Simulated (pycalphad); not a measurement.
Source of the numbers: pycalphad with the COST 507 light-alloy database (1999); pressure 1 atm. These are 1990s assessments: newer ones move some temperatures and phases. Amounts are mole fractions of atoms.

Q: Compare equilibrium and Scheil-Gulliver solidification of Al-0.8275Zn-28.34Sn (wt.%).

A: Both start at the liquidus, 619 °C. In full equilibrium the last liquid goes at 226 °C (range 393 K), and at 207 °C the alloy holds fcc + bct (Sn). With no diffusion in the solid (Scheil-Gulliver, steps of 2 K) the liquid lasts to an invariant point at 197 °C (range 422 K), where the last 0.01 of it freezes; the solid then holds fcc 0.92, bct (Sn) 0.08, hcp (Zn) under 0.01.

```
last step ahead of the change, T (°C)  liquid left there  liquid composition there (wt.%)    solids forming below it
-------------------------------------  -----------------  -------------------------------  -------------------------
619                                                 1.00                 0.83 Zn, 28.3 Sn                        fcc
223                                                 0.08                  1.4 Zn, 98.2 Sn             bct (Sn) + fcc
197                                                 0.01                  7.9 Zn, 91.8 Sn  bct (Sn) + fcc + hcp (Zn)
```
Solids once formed stay as they are in this model, so peritectic reactions do not proceed; the changes are located to one step.
